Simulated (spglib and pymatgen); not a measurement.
Simulated powder pattern, Co Kα, λ = 1.79026 Å (kinematic, ideal powder, no thermal factors, no anomalous dispersion; the 14 strongest lines at most, above 1 %, up to 2θ = 90°):

```json
[
 {"2θ (°)": "24.69", "I/Imax (%)": "55"},
 {"2θ (°)": "28.31", "I/Imax (%)": "38"},
 {"2θ (°)": "31.74", "I/Imax (%)": "74"},
 {"2θ (°)": "37.91", "I/Imax (%)": "58"},
 {"2θ (°)": "40.62", "I/Imax (%)": "100"},
 {"2θ (°)": "47.98", "I/Imax (%)": "16"},
 {"2θ (°)": "50.62", "I/Imax (%)": "16"},
 {"2θ (°)": "52.45", "I/Imax (%)": "17"},
 {"2θ (°)": "59.01", "I/Imax (%)": "15"},
 {"2θ (°)": "60.56", "I/Imax (%)": "29"},
 {"2θ (°)": "60.99", "I/Imax (%)": "25"},
 {"2θ (°)": "66.41", "I/Imax (%)": "33"},
 {"2θ (°)": "68.27", "I/Imax (%)": "14"},
 {"2θ (°)": "82.76", "I/Imax (%)": "25"}
]
```

**Question.** To which candidate does the pattern belong?
(A) LaB4, P4/mbm (No. 127), a = b = 7.3197 Å, c = 4.1876 Å, α = β = γ = 90.00°
(B) BN, P6₃/mmc (No. 194), a = b = 2.5019 Å, c = 6.8546 Å, α = β = 90.00°, γ = 120.00°
(C) BAs, F-43m (No. 216), a = b = c = 4.8193 Å, α = β = γ = 90.00°
(D) BN, F-43m (No. 216), a = b = c = 3.6260 Å, α = β = γ = 90.00°

**Answer.** A, LaB4, P4/mbm (No. 127), a = b = 7.3197 Å, c = 4.1876 Å, α = β = γ = 90.00°

Other candidates: BN, DFT-relaxed, Materials Project mp-1639; BAs, DFT-relaxed, Materials Project mp-10044; BN, DFT-relaxed, Materials Project mp-629015.

The structure is the DFT-relaxed one (GGA, GGA+U or r2SCAN) of Materials Project entry mp-7283. Worked out with spglib and pymatgen to 0.01 Å.
